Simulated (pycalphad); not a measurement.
An equivalent pycalphad script:

```python
from pycalphad import Database, equilibrium, calculate, variables as v
import numpy as np
db = Database('COST507.tdb')
comps = ['SN', 'AL', 'VA']
phases = ['BCT_A5', 'FCC_A1', 'LIQUID']
eq = equilibrium(db, comps, phases, {v.X('AL'): 0.789, v.T: np.arange(1600, 349, -25), v.P: 101325, v.N: 1}, output=['HM', 'SM'])
```

Source of the numbers: pycalphad with the COST 507 light-alloy database (1999); pressure 1 atm. The data set is of 1999 and partly superseded. Phase fractions are per mole of atoms.

Results at three of the temperatures:

```
T = 875.00 K, P = 101325 Pa, N = 1 mol of atoms
G = -40743 J/mol, H = 29503 J/mol, S = 80.28 J/(mol K)  (SER reference)
chemical potentials (J/mol): Sn -64081, Al -34502
phase             fraction      x(Sn)      x(Al)
LIQUID              1.0000     0.2110     0.7890
```

```
T = 425.00 K, P = 101325 Pa, N = 1 mol of atoms
G = -14689 J/mol, H = 3298 J/mol, S = 42.32 J/(mol K)  (SER reference)
chemical potentials (J/mol): Sn -22422, Al -12621
phase             fraction      x(Sn)      x(Al)
FCC_A1              0.7883   4.31e-06     1.0000
BCT_A5              0.2117     0.9966     0.0034
```

```
T = 350.00 K, P = 101325 Pa, N = 1 mol of atoms
G = -11702 J/mol, H = 1315 J/mol, S = 37.19 J/(mol K)  (SER reference)
chemical potentials (J/mol): Sn -18031, Al -10010
phase             fraction      x(Sn)      x(Al)
FCC_A1              0.7888   1.98e-07     1.0000
BCT_A5              0.2112     0.9992   0.000769
```

Changes of the phase set, refined by bisection:

```csv
T (K),phases above,phases below
869.1,liquid,fcc + liquid
502 ± 1,fcc + liquid,bct (Sn) + fcc
```

FCC_A1 is fcc; BCT_A5 is bct (Sn).
